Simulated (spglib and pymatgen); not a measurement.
```
CELL_PARAMETERS angstrom
     11.61179     0.00000     0.00000
      0.00000    15.16203     0.00000
      0.00000     0.00000     4.09285
ATOMIC_POSITIONS crystal
  In 0.09446 0.85966 0.50000
  In 0.90554 0.14034 0.50000
  In 0.59446 0.64034 0.00000
  In 0.40554 0.35966 0.00000
  In 0.25305 0.23929 0.50000
  In 0.74695 0.76071 0.50000
  In 0.75305 0.26071 0.00000
  In 0.24695 0.73929 0.00000
  In 0.69163 0.49155 0.50000
  In 0.30837 0.50845 0.50000
  In 0.19163 0.00845 0.00000
  In 0.80837 0.99155 0.00000
  In 0.58669 0.12250 0.50000
  In 0.41331 0.87750 0.50000
  In 0.08669 0.37750 0.00000
  In 0.91331 0.62250 0.00000
  Se 0.08467 0.17642 0.00000
  Se 0.91533 0.82358 0.00000
  Se 0.58467 0.32358 0.50000
  Se 0.41533 0.67642 0.50000
  Se 0.34680 0.06866 0.50000
  Se 0.65320 0.93134 0.50000
  Se 0.84680 0.43134 0.00000
  Se 0.15320 0.56866 0.00000
```

### Question
Give the reciprocal lattice vectors (with 2π) and the volume of the Brillouin zone.

### Answer
rows in 1/Å:
```
0.5411  0.0000  0.0000
0.0000  0.4144  0.0000
0.0000  0.0000  1.5352
```

Zone volume 0.3442 Å⁻³.

### Question
How many irreducible k-points remain of a Γ-centred 4×3×11 mesh, with time reversal?

### Answer
36 of 132.

The structure is the DFT-relaxed one (GGA, GGA+U or r2SCAN) of Materials Project entry mp-627397. By spglib and pymatgen, symprec 0.01 Å.
